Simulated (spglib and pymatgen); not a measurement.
# NaSn2(PO4)3: one structure

NaSn$_{2}$(PO$_{4}$)$_{3}$: trigonal, a = 8.5868 Å, b = 8.5868 Å, c = 22.3692 Å, α = 90.00°, β = 90.00°, γ = 120.00°.

### Question
Give the spacings of the planes (3 -2 -1) and (201) and the angle between them.

### Answer
d(3 -2 -1) = 2.789 Å, d(201) = 3.668 Å, angle between normals 44.0°; both lie in the zone [-2 -5 4].

### Question
Compute d for (-1 2 3) and (110) and their interplanar angle.

### Answer
d(-1 2 3) = 3.721 Å, d(110) = 4.293 Å, angle between normals 64.3°; both lie in the zone [-1 1 -1].

### Question
Give the spacings of the planes (1 -1 2) and (221) and the angle between them.

### Answer
d(1 -1 2) = 6.193 Å, d(221) = 2.137 Å, angle between normals 87.0°; both lie in the zone [-5 3 4].

Structure: Materials Project mp-6525, relaxed with DFT. Analysis: spglib and pymatgen, 0.01 Å.
